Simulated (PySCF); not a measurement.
Gas-phase reaction: 2 H₃SiCCH = 2 Si + C₄H₈ (trans-2-butene)

Method: PySCF energies plus ideal-gas RRHO corrections (1 bar). † marks an energy on the PBE0/def2-TZVP geometry and frequencies; other levels use their own. Open shells (unrestricted): Si (multiplicity 3); the rest are closed-shell singlets. Spin-orbit splitting is ignored; it lowers the true energy and changes the entropy of Si.

PBE/def2-TZVP† gives ΔH°(298 K) = 388 kJ.

Question: What do BLYP/def2-TZVP†, PBE0/def2-TZVP, ωB97M-V/def2-TZVP† give?

Answer: BLYP/def2-TZVP†: 423 kJ; PBE0/def2-TZVP: 367 kJ; ωB97M-V/def2-TZVP†: 423 kJ. For scale, ΔH°(298 K) is 388 kJ at this level, 423 kJ at ωB97M-V/def2-TZVP†, and runs from 204 to 536 kJ over the 19 levels computed.
